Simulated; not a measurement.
# By hand: energy of Bi2SeTe2 over its parted end members

Subject: the energy of Bi2SeTe2 over its parted end members. Reaction: 1/3 Bi2Se3 (R-3m) + 2/3 Bi2Te3 (R-3m) → Bi2Te2Se (R-3m). The sign is products less reactants. The value is per atom of the right-hand side.

Bi2Te2Se (R-3m), 5 atoms in the cell; this is a cell whose start was taken from, or built on, an entry of a structure database, and that this text hasn't matched to a measured one; metallic (partly filled levels) with PBE. Conventional cell: a = b = 4.297 Å, c = 29.793 Å, α = β = 90.00°, γ = 120.00°.

Bi2Se3 (R-3m), 5 atoms in the cell. Conventional cell: a = 4.143 Å, b = 4.143 Å, c = 28.439 Å, α = 90.00°, β = 90.00°, γ = 120.00°.

Bi2Te3 (R-3m), 5 atoms in the cell. Conventional cell: a = b = 4.387 Å, c = 30.304 Å, α = β = 90.00°, γ = 120.00°.

Method: PAW, neutral cells at 0 K with nuclei at rest, on structures from PBE+D3(BJ). The program runs with its PAW set soft_1. Other levels take these structures, unless marked own geometry. Space groups of crystals are read within 0.01 Å. The runs are scalar-relativistic, without spin-orbit coupling. The state moves with the level: Bi2Te2Se (R-3m) is free of partly filled levels with r2SCAN+D4 (own geometry) but metallic or partly filled with PBE.

Total energies of the cells in eV, at zero smearing width. They compare only within one column; the weights balance every element.

```tsv
cell	atoms	weight	PBE+D3(BJ)	r2SCAN+D4 (own geometry)
Bi2Te2Se (R-3m)	5	+3	-44231.29589	-44297.08481
Bi2Se3 (R-3m)	5	−1	-41209.62178	-41263.95940
Bi2Te3 (R-3m)	5	−2	-45742.00647	-45813.51031
```

PBE+D3(BJ): 3 × (-44231.29589) − (-41209.62178) − 2 × (-45742.00647) = -0.253 eV; dividing by 15 atoms gives -17 meV/atom.

r2SCAN+D4 (own geometry): 3 × (-44297.08481) − (-41263.95940) − 2 × (-45813.51031) = -0.274 eV; dividing by 15 atoms gives -18 meV/atom.
